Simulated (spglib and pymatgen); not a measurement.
**SbS: a form to analyse**

Space group P-1 (No. 2); a = 3.8694 Å, b = 5.0079 Å, c = 10.3624 Å, α = 83.91°, β = 87.94°, γ = 89.42°

```csv
atom,site,symmetry,x,y,z
Sb,2i,1,0.2691,0.8076,0.4213
S,2i,1,0.2385,0.5755,0.6383
```

**Question.** Which lines does a powder of this crystal give with Fe Kα radiation (λ = 1.93735 Å)?

**Answer.** Simulated powder pattern, Fe Kα, λ = 1.93735 Å (kinematic, ideal powder, no thermal factors, no anomalous dispersion; the 30 strongest lines at most, above 1 %, up to 2θ = 90°):

| 2θ (°) | I/Imax (%) | hkl |
|---|---|---|
| 10.80 | 100 | (001) |
| 21.69 | 4.6 | (002) |
| 25.99 | 2.8 | (0 -1 1) |
| 29.66 | 1.5 | (012) |
| 33.07 | 5.2 | (0 -1 2) |
| 36.87 | 4.9 | (110) |
| 37.10 | 6.1 | (1 -1 0) |
| 37.15 | 1.9 | (-1 0 2) |
| 37.50 | 7.6 | (111) |
| 37.98 | 1.8 | (013) |
| 38.34 | 6.9 | (-1 1 1) |
| 39.16 | 1.8 | (1 -1 1) |
| 41.29 | 4.5 | (112) |
| 42.12 | 4.3 | (0 -1 3) |
| 42.64 | 3.0 | (-1 1 2) |
| 43.52 | 2.1 | (103) |
| 44.21 | 1.3 | (004) |
| 45.15 | 2.2 | (-1 0 3) |
| 45.97 | 2.9 | (021) |
| 47.77 | 1.6 | (014) |
| 48.89 | 3.3 | (022) |
| 52.40 | 1.8 | (0 -1 4) |
| 52.80 | 1.9 | (104) |
| 54.23 | 1.6 | (023) |
| 54.68 | 1.5 | (-1 0 4) |
| 57.47 | 1.3 | (1 2 -1) |
| 60.13 | 1.9 | (200) |
| 60.86 | 1.6 | (201) |
| 61.70 | 1.6 | (1 -2 2) |
| 62.24 | 1.5 | (1 2 -2) |

Coordinates from mp-1065860 of the Materials Project (computed, not measured). By spglib and pymatgen, symprec 0.01 Å.
